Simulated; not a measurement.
# MgS/LiCl: short-period superlattices, part 2 of 2

How do the layer thicknesses change the gap of MgS/LiCl? The crystals are MgS rock salt(001) and LiCl rock salt(001), on a common net of side 3.698 Å (+0.0 % and +1.6 % against typed lattice constants near PBE's). Layer spacings come from each crystal relaxed along the normal on that net, and the joins take the mean spacing. The stacks are then relaxed. The first steps treat the bulk crystals alone. r2SCAN has lattice constants of its own, so the true strain differs.

r2SCAN DFT, plane waves, PAW files (the session's first sound run).

So far, gap on path (eV): step 3 (the bulk crystal and its band edges, strain 0, crystal MgS rock salt(001)) 3.41; step 5 (the bulk crystal and its band edges, strain 0.0155, crystal LiCl rock salt(001)) 7.07; step 7 (band edges of the superlattice, atomic layers of each crystal 3×3, k-mesh 8×8×2) 3.95.

The structure was built from a prototype and need not be the compound's stable phase.

## (9) Relaxing the interfaces, stack MgS 4 / LiCl 4, atomic layers of each crystal 4×4

This step: r2SCAN DFT, plane waves, PAW files.

System of this step: MgS (4) / LiCl (4). The cell holds 16 atoms: 4 S, 4 Mg, 4 Cl and 4 Li. Cell: a = 3.698 Å, b = 3.698 Å, c = 20.433 Å, α = 90.0°, β = 90.0°, γ = 90.0°. Regions: 0: MgS, 8 atoms (4 S and 4 Mg); 1: LiCl, 8 atoms (4 Cl and 4 Li). The structure's axis is c.

input.yaml reads:

```yaml
crystal:
  lattice:
    - [3.698, 0.0, 0.0]
    - [0.0, 3.698, 0.0]
    - [0.0, 0.0, 20.4333547282]
  atoms:
    - { symbol: S, position: [0.0, 0.0, 0.0] }
    - { symbol: Mg, position: [0.5, 0.5, 0.0] }
    - { symbol: S, position: [0.5, 0.5, 0.126909574] }
    - { symbol: Mg, position: [0.0, 0.0, 0.126909574] }
    - { symbol: S, position: [0.0, 0.0, 0.2538191481] }
    - { symbol: Mg, position: [0.5, 0.5, 0.2538191481] }
    - { symbol: S, position: [0.5, 0.5, 0.3807287221] }
    - { symbol: Mg, position: [0.0, 0.0, 0.3807287221] }
    - { symbol: Cl, position: [0.0, 0.0, 0.5057287221] }
    - { symbol: Li, position: [0.5, 0.5, 0.5057287221] }
    - { symbol: Cl, position: [0.5, 0.5, 0.6288191481] }
    - { symbol: Li, position: [0.0, 0.0, 0.6288191481] }
    - { symbol: Cl, position: [0.0, 0.0, 0.751909574] }
    - { symbol: Li, position: [0.5, 0.5, 0.751909574] }
    - { symbol: Cl, position: [0.5, 0.5, 0.875] }
    - { symbol: Li, position: [0.0, 0.0, 0.875] }
kpoints:
  mp_grid: { grid: [8, 8, 2] }
scf:
  occupations: { method: fixed }
  max_iter: 120
hamiltonian:
  xc: r2scan
output:
  eigenvalues: false
  forces: true
relax:
  f_tol: 0.02
  max_steps: 40
```

Run with:

```bash
$ dft run input.yaml --threads 4 --pin off --max-ram 8192MiB --backend cpu --events-out ev --progress --plain --runs-dir out
```

Elapsed: 45 s, on 4 threads of Arm Neoverse V2, shared host; peak memory 1.6 GiB.

Relaxation path:

```tsv
step	energy less that of the first step (eV)	largest force component (eV/Å)
1	0.0000	0.3980
2	-0.0330	0.1188
3	-0.0382	0.0722
4	-0.0399	0.0171
5	-0.0399	0.0171
```

The run keeps the 16 symmetry operations that it works with, so distortions that break them were not tested.

The atoms that moved most (Å):

```tsv
atom	dx	dy	dz	length
Mg2	0.000	0.000	0.055	0.055
Mg8	0.000	0.000	-0.055	0.055
Li16	0.000	0.000	0.051	0.051
Li10	0.000	0.000	-0.051	0.051
Li14	0.000	0.000	-0.030	0.030
Li12	0.000	0.000	0.030	0.030
Mg4	0.000	0.000	-0.022	0.022
Mg6	0.000	0.000	0.022	0.022
```

Numbers from this step:

```yaml
free_energy: -16513.2825 eV
fermi_energy: 4.559 eV
```

The largest force component on a free atom ends at 0.017 eV/Å.

## (10) Band edges of the superlattice, atomic layers of each crystal 4×4, k-mesh 8×8×2

Another period, with its own band edges.

input.yaml reads:

```yaml
crystal:
  lattice:
    - [3.698, 0.0, 0.0]
    - [0.0, 3.698, 0.0]
    - [0.0, 0.0, 20.4333547282]
  atoms:
    - { symbol: S, position: [0.0, 0.0, -0.0004967756] }
    - { symbol: Mg, position: [0.5, 0.5, 0.002684462] }
    - { symbol: S, position: [0.5, 0.5, 0.1276352878] }
    - { symbol: Mg, position: [0.0, 0.0, 0.1258316601] }
    - { symbol: S, position: [0.0, 0.0, 0.2530934343] }
    - { symbol: Mg, position: [0.5, 0.5, 0.254897062] }
    - { symbol: S, position: [0.5, 0.5, 0.3812254977] }
    - { symbol: Mg, position: [0.0, 0.0, 0.3780442601] }
    - { symbol: Cl, position: [0.0, 0.0, 0.506555021] }
    - { symbol: Li, position: [0.5, 0.5, 0.5032525549] }
    - { symbol: Cl, position: [0.5, 0.5, 0.6286550116] }
    - { symbol: Li, position: [0.0, 0.0, 0.630279129] }
    - { symbol: Cl, position: [0.0, 0.0, 0.7520737105] }
    - { symbol: Li, position: [0.5, 0.5, 0.7504495931] }
    - { symbol: Cl, position: [0.5, 0.5, 0.8741737011] }
    - { symbol: Li, position: [0.0, 0.0, 0.8774761672] }
kpoints:
  mp_grid: { grid: [8, 8, 2] }
  band_path: { path: [VBM, CBM], npoints: 24 }
scf:
  occupations: { method: fixed }
  max_iter: 120
hamiltonian:
  xc: r2scan
output:
  eigenvalues: true
  write_potential: true
  write_density: true
  volumetric_format: npy
```

Elapsed: 57 s, on 4 threads; peak memory 1.5 GiB; 3.8 min of CPU time.

This step gave:

| Item | Value |
| --- | --- |
| gap on the k-mesh | 3.959 eV |
| gap on path | 3.959 eV, by band count; negative where bands overlap |
| edge places on path | 0, 0.1537 1/A along the path |

Electronic bands along the path, in eV, zero at the Fermi level (highest filled level under fixed occupations); v1 is the highest filled band, c1 the lowest empty one:

```tsv
point	v4	v3	v2	v1	c1	c2	c3	c4
VBM	-0.44	-0.29	0.00	0.00	3.96	4.61	5.22	5.24
halfway	-0.44	-0.29	0.00	0.00	3.96	4.64	5.22	5.24
CBM	-0.44	-0.30	0.00	0.00	3.96	4.68	5.20	5.24
```

The searched edges give 3.96 eV, as on the mesh.

## (11) Minibands and complex bands along the stacking, atomic layers of each crystal 4×4

This step: r2SCAN DFT, plane waves, PAW files; complex bands by layer matching along the plane's normal.

input.yaml, as its differences from that of step 10:

```diff
@@ -24,3 +24,2 @@
   mp_grid: { grid: [8, 8, 2] }
-  band_path: { path: [VBM, CBM], npoints: 24 }
 scf:
@@ -32,4 +31,6 @@
   eigenvalues: true
-  write_potential: true
-  write_density: true
-  volumetric_format: npy
+  transmission:
+    leads: [[0, 0]]
+    kpoints: [[0.0, 0.0], [0.5, 0.0]]
+    e_range: [-1.5, 5.46]
+    de: 0.1
```

The job ended after 30 s (4 threads; peak memory 1.5 GiB; 1.9 min of CPU time).

This step gave:

* decay constant at the filling level, zone centre: 0.3933 Å⁻¹
* decay constant at the filling level, slowest listed point: 0.3933 Å⁻¹

Lower lead, k parallel (0, 0); values up to 0.882 1/Å, a degenerate pair printed once or twice; energies at which all values exceed this have no row. Im kz of the slowest decaying states against energy, zero at the highest filled level on the SCF mesh:

```tsv
energy (eV)	decay 1 (Å⁻¹)	decay 2 (Å⁻¹)	decay 3 (Å⁻¹)	decay 4 (Å⁻¹)
-1.500	0.160	0.283	-	-
-1.000	0.189	0.214	-	-
-0.500	0.216	0.274	-	-
0.000	0.0556	0.275	-	-
0.500	0.347	0.521	-	-
1.000	0.380	0.601	-	-
1.500	0.393	0.650	-	-
2.000	0.393	0.684	0.812	-
2.500	0.382	0.707	0.734	-
3.000	0.359	0.661	0.722	0.880
3.500	0.327	0.575	0.732	0.798
4.000	0.190	0.519	0.705	0.737
4.500	0.123	0.483	0.593	0.739
5.000	0.0912	0.337	0.434	0.739
```

Lower lead, k parallel (0.5, 0); values up to 0.882 1/Å, a degenerate pair printed once or twice; energies at which all values exceed this have no row. Im kz of the slowest decaying states against energy, zero at the highest filled level on the SCF mesh:

```tsv
energy (eV)	decay 1 (Å⁻¹)	decay 2 (Å⁻¹)	decay 3 (Å⁻¹)
-1.50	0.0721	0.0721	-
-1.30	0.165	-	-
-1.10	0.188	-	-
-0.90	0.178	0.178	0.860
-0.80	0.142	0.142	0.833
-0.60	0.207	0.207	0.740
-0.40	0.267	0.600	-
-0.20	0.304	0.788	-
0.00	0.331	0.838	-
0.20	0.352	0.865	-
0.40	0.369	0.882	-
0.60	0.383	-	-
0.70	0.389	-	-
0.90	0.399	-	-
1.10	0.407	-	-
1.30	0.414	-	-
1.50	0.418	-	-
1.70	0.421	-	-
1.90	0.422	-	-
2.00	0.422	-	-
2.20	0.422	0.882	-
2.40	0.419	0.874	-
2.60	0.416	0.865	-
2.80	0.410	0.855	-
3.00	0.404	0.844	-
3.20	0.395	0.833	-
3.30	0.391	0.827	-
3.50	0.380	0.814	-
3.70	0.367	0.800	0.877
3.90	0.352	0.786	0.857
4.10	0.334	0.770	0.836
4.30	0.314	0.754	0.814
4.50	0.290	0.737	0.792
4.70	0.261	0.719	0.769
4.80	0.245	0.710	0.757
5.00	0.205	0.690	0.732
5.20	0.148	0.669	0.706
5.40	0.647	0.679	-
```

At +2.00 eV, the grid energy nearest the filling level (the middle of the gap on the SCF mesh), the slowest state at the listed wavevectors decays with κ = 0.393 Å⁻¹, its amplitude falling by e over 2.5 Å.

## (12) Relaxing the interfaces, stack MgS 1 / LiCl 1, atomic layers of each crystal 1×1

This step: r2SCAN DFT, plane waves, PAW files.

System of this step: MgS (1) / LiCl (1). The cell holds 4 atoms: 1 S, 1 Mg, 1 Cl and 1 Li. Its edges and angles: a = 3.698 Å, b = 3.698 Å, c = 5.108 Å, α = 90.0°, β = 90.0°, γ = 90.0°. Regions: 0: MgS, 2 atoms (1 S and 1 Mg); 1: LiCl, 2 atoms (1 Cl and 1 Li). The structure's axis is c.

input.yaml reads:

```yaml
crystal:
  lattice:
    - [3.698, 0.0, 0.0]
    - [0.0, 3.698, 0.0]
    - [0.0, 0.0, 5.108338682]
  atoms:
    - { symbol: S, position: [0.0, 0.0, 0.0] }
    - { symbol: Mg, position: [0.5, 0.5, 0.0] }
    - { symbol: Cl, position: [0.5, 0.5, 0.5] }
    - { symbol: Li, position: [0.0, 0.0, 0.5] }
kpoints:
  mp_grid: { grid: [8, 8, 6] }
scf:
  occupations: { method: fixed }
  max_iter: 120
hamiltonian:
  xc: r2scan
output:
  eigenvalues: false
  forces: true
relax:
  f_tol: 0.02
  max_steps: 40
```

It took 2.8 s on 4 threads; peak memory 0.53 GiB.

The forces vanish from the start, and no atom moves.

The largest force component on a free atom ends at 4.1e-29 eV/Å.

## (13) Band edges of the superlattice, atomic layers of each crystal 1×1, k-mesh 8×8×6

input.yaml, the sections that differ from step 12:

```yaml
kpoints:
  mp_grid: { grid: [8, 8, 6] }
  band_path: { path: [VBM, CBM], npoints: 24 }
output:
  eigenvalues: true
  write_potential: true
  write_density: true
  volumetric_format: npy
# crystal, scf, hamiltonian: as in step 12
# relax: removed
```

It took 4.6 s on 4 threads; peak memory 0.48 GiB; 17 s of CPU time.

The searched edges give 3.57 eV, as on the mesh.

Between step 7 and this run (4 atoms and atomic layers of each crystal 1×1) the value for the gap on path moves from 3.95 eV to 3.57 eV.

## (14) Minibands and complex bands along the stacking, atomic layers of each crystal 1×1, k-mesh 8×8×6

This step: r2SCAN DFT, plane waves, PAW files; complex bands by layer matching along the plane's normal.

input.yaml, the sections that differ from step 13:

```yaml
kpoints:
  mp_grid: { grid: [8, 8, 6] }
output:
  eigenvalues: true
  transmission:
    leads: [[0, 0]]
    kpoints: [[0.0, 0.0], [-0.5, -0.5]]
    e_range: [-1.5, 5.07]
    de: 0.09
# crystal, scf, hamiltonian: as in step 13
```

Run time: 7.3 s. Hardware: 4 threads; peak memory 0.65 GiB.

Lower lead, k parallel (0, 0); values up to 1.5 1/Å, a degenerate pair printed once or twice; energies at which all values exceed this have no row. Table of Im kz of the slowest decaying states by energy, zero at the highest filled level on the SCF mesh:

```tsv
energy (eV)	decay 1 (Å⁻¹)	decay 2 (Å⁻¹)	decay 3 (Å⁻¹)	decay 4 (Å⁻¹)
-1.50	0.0596	0.504	1.28	1.36
-1.23	0.477	1.28	1.33	1.39
-0.96	0.430	1.29	1.29	1.37
-0.69	0.346	1.25	1.30	1.34
-0.42	0.0555	0.143	1.21	1.31
-0.15	0.193	1.17	1.29	1.31
0.03	0.236	0.243	1.15	1.27
0.12	0.253	0.308	1.13	1.26
0.30	0.281	0.394	1.11	1.24
0.57	0.312	0.476	1.07	1.21
0.84	0.333	0.531	1.03	1.18
1.11	0.347	0.572	0.994	1.15
1.38	0.355	0.603	0.956	1.12
1.65	0.358	0.628	0.919	1.09
1.92	0.357	0.648	0.882	1.06
2.19	0.352	0.664	0.844	1.02
2.46	0.342	0.676	0.806	0.985
2.73	0.328	0.686	0.768	0.947
3.00	0.309	0.693	0.729	0.908
3.27	0.283	0.689	0.698	0.867
3.45	0.262	0.662	0.700	0.838
3.72	0.220	0.620	0.702	0.793
3.99	0.158	0.577	0.702	0.745
4.26	0.531	0.694	0.700	1.34
4.53	0.484	0.637	0.697	1.34
4.80	0.433	0.575	0.693	1.33
5.07	0.378	0.504	0.687	1.33
```

At the listed wavevectors the last open channel is at -0.15 eV and the next at +3.63 eV on the grid. At +1.74 eV, the grid energy nearest the filling level (the middle of the gap on the SCF mesh), the slowest state at the listed wavevectors decays with κ = 0.359 Å⁻¹, its amplitude falling by e over 2.8 Å.

## (15) The same cell, other settings

This step: r2SCAN DFT, plane waves, PAW files; complex bands by layer matching along the plane's normal; changed: scf.mixing.preconditioner = "none", scf.n_extra_bands = 16.

This run repeats an earlier one, its twin (the minibands run), with two settings changed (scf.mixing.preconditioner, scf.n_extra_bands; files written aside). It is meant to test whether the numerical route changes the result or only the time.

input.yaml, as its differences from that of step 14:

```diff
@@ -15,2 +15,4 @@
   max_iter: 120
+  mixing: { preconditioner: none }
+  n_extra_bands: 16
 hamiltonian:
```

Run time: 7.9 s. Hardware: 4 threads; peak memory 0.66 GiB.

Lower lead, k parallel (0, 0); values up to 1.5 1/Å, a degenerate pair printed once or twice; energies at which all values exceed this have no row. The Im kz of the slowest decaying states by energy, zero at the highest filled level on the SCF mesh:

```tsv
energy (eV)	decay 1 (Å⁻¹)	decay 2 (Å⁻¹)	decay 3 (Å⁻¹)	decay 4 (Å⁻¹)
-1.500	0.0596	0.504	1.28	1.36
-0.960	0.430	1.29	1.29	1.37
-0.510	0.243	1.23	1.30	1.32
0.030	0.236	0.243	1.15	1.27
0.480	0.303	0.452	1.08	1.22
1.020	0.343	0.559	1.01	1.16
1.470	0.357	0.612	0.944	1.11
2.010	0.356	0.654	0.869	1.04
2.460	0.342	0.676	0.806	0.985
3.000	0.309	0.693	0.729	0.908
3.540	0.249	0.648	0.701	0.824
3.990	0.158	0.577	0.702	0.745
4.530	0.484	0.637	0.697	1.34
4.980	0.397	0.529	0.689	1.33
```

Lower lead, k parallel (-0.5, -0.5); values up to 1.5 1/Å, a degenerate pair printed once or twice; energies at which all values exceed this have no row. The Im kz of the slowest decaying states by energy, zero at the highest filled level on the SCF mesh:

```tsv
energy (eV)	decay 1 (Å⁻¹)	decay 2 (Å⁻¹)	decay 3 (Å⁻¹)	decay 4 (Å⁻¹)
-1.5000	0.252	0.514	1.10	1.42
-1.2300	0.319	0.517	1.20	1.22
-0.9600	0.366	0.518	1.12	-
-0.7800	0.390	0.517	0.992	-
-0.5100	0.418	0.513	0.874	1.28
-0.2400	0.441	0.507	0.913	1.38
0.0300	0.458	0.500	0.916	1.44
0.2100	0.467	0.493	0.913	1.47
0.4800	0.477	0.482	0.904	1.50
0.7500	0.469	0.485	0.892	-
1.0200	0.454	0.490	0.878	-
1.2900	0.436	0.492	0.863	-
1.4700	0.423	0.493	0.852	-
1.7400	0.401	0.492	0.834	-
2.0100	0.376	0.489	0.816	-
2.2800	0.347	0.484	0.796	-
2.4600	0.325	0.479	0.783	-
2.7300	0.287	0.471	0.762	-
3.0000	0.239	0.461	0.739	-
3.2700	0.176	0.449	0.716	-
3.5400	0.0519	0.435	0.692	-
3.7200	0.424	0.674	-	-
3.9900	0.406	0.648	-	-
4.2600	0.386	0.619	-	-
4.5300	0.362	0.589	-	-
4.7100	0.345	0.568	-	-
4.9800	0.315	0.534	-	-
```

The energy agrees with the twin's within 2e-6 eV and the result to the printed digits, after as many cycles: the change makes no difference here.

## (16) What came out

```
gap, 3+3 layers                                    : 3.95 eV
gap, 4+4 layers                                    : 3.96 eV
gap, 1+1 layers                                    : 3.57 eV
least decay at +2.00 eV, listed points, 3+3 layers : 0.392 Å⁻¹
least decay at +2.00 eV, listed points, 4+4 layers : 0.393 Å⁻¹
least decay at +1.74 eV, listed points, 1+1 layers : 0.359 Å⁻¹
```

What this shows: The gap is smallest for 1+1 layers and largest for 4+4, a spread of 0.39 eV (3.57 to 3.96 eV). Both layers differ between these two. r2SCAN still narrows gaps, if less than LDA and GGA do.

[Logs are printed without paths, hosts, clocks, repeated set-up lines and the standing remarks that a program may print on its own settings, such as how far it seeks lower states.]

[Hosts, paths, dates, database ids (printed as entryN), source tags and the programs' standing remarks are cut or masked in the printed files.]
